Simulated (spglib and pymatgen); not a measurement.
**HfCrAgS$_{4}$ structure problem**

Data:

```cif
data_AgCrHfS4
_chemical_formula_sum 'Hf1 Cr1 Ag1 S4'
_space_group_name_H-M_alt 'P 1'
_space_group_IT_number 1
_cell_length_a 6.10997
_cell_length_b 3.59893
_cell_length_c 6.55493
_cell_angle_alpha 90.000
_cell_angle_beta 91.526
_cell_angle_gamma 90.000
loop_
_space_group_symop_operation_xyz
  'x, y, z'
loop_
_atom_site_label
_atom_site_type_symbol
_atom_site_fract_x
_atom_site_fract_y
_atom_site_fract_z
_atom_site_occupancy
Hf1 Hf 0.00000 0.50000 0.00000 1
Cr1 Cr 0.50000 0.00000 0.00000 1
Ag1 Ag 0.50000 0.00000 0.50000 1
S1 S 0.82010 0.00000 0.78160 1
S2 S 0.17990 0.00000 0.21840 1
S3 S 0.34124 0.50000 0.78921 1
S4 S 0.65876 0.50000 0.21079 1
```

Q: What is the symmetry of this crystal? Give space group, standard cell and sites.

A: Monoclinic, point group 2/m, Pearson symbol mP7; the primitive cell holds 7 atoms. Sites, in one of the equivalent choices of origin:

Space group P2/m (No. 10); a = 6.1100 Å, b = 3.5989 Å, c = 6.5549 Å, α = γ = 90.00°, β = 91.53°

| atom | site | symmetry | x | y | z |
|---|---|---|---|---|---|
| Hf | 1b | 2/m | 0.0000 | 0.5000 | 0.0000 |
| Cr | 1d | 2/m | 0.5000 | 0.0000 | 0.0000 |
| Ag | 1g | 2/m | 0.5000 | 0.0000 | 0.5000 |
| S | 2m | m | 0.1799 | 0.0000 | 0.2184 |
| S | 2n | m | 0.6588 | 0.5000 | 0.2108 |

Structure: Materials Project mp-1239262, relaxed with DFT. By spglib and pymatgen, symprec 0.01 Å.
